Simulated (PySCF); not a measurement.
Gas-phase reaction: 3 CH3OH + C2H2 (acetylene) + CH4 ⇌ 3 C2H5OH

Computed with PySCF and rigid-rotor harmonic-oscillator thermochemistry at 1 bar. The comparison is the NASA 1993 polynomial table, which mixes measured and estimated data. S°(298 K) at PBE0/def2-TZVP differs from the NASA 1993 table for C2H5OH (-11 J/mol/K); whether the harmonic model or the table's entry is off was not settled. † marks an energy on the PBE0/def2-TZVP geometry and frequencies. MP2 freezes the core. All species are closed-shell singlets. No R ln 2 is added for the mirror-image form of C2H5OH. MP2 isn't extrapolated to the basis-set limit; its ΔH°(298 K) is -280.9 kJ in def2-SVP and -259.6 kJ in def2-TZVPP. The harmonic model lacks anharmonicity and excited electronic states, which grow with temperature; levels with a mode under 35 cm⁻¹ are left out. Internal rotation in CH3OH, C2H5OH is treated as a harmonic vibration of one conformer, which makes the entropy rough.

| level | ΔH°(298 K), kJ | minus table | ΔG°(1200 K), kJ |
|---|---|---|---|
| table | -255.6 | - | 59.3 |
| MP2/def2-SVP† | -280.9 | -25.3 | 69.6 |
| MP2/def2-TZVPP† | -259.6 | -4.0 | 90.9 |
| PBE/def2-TZVP† | -272.3 | -16.7 | 78.3 |
| PBE0/def2-QZVP† | -286.8 | -31.2 | 63.7 |
| LDA/def2-TZVP† | -360.9 | -105.3 | -10.3 |
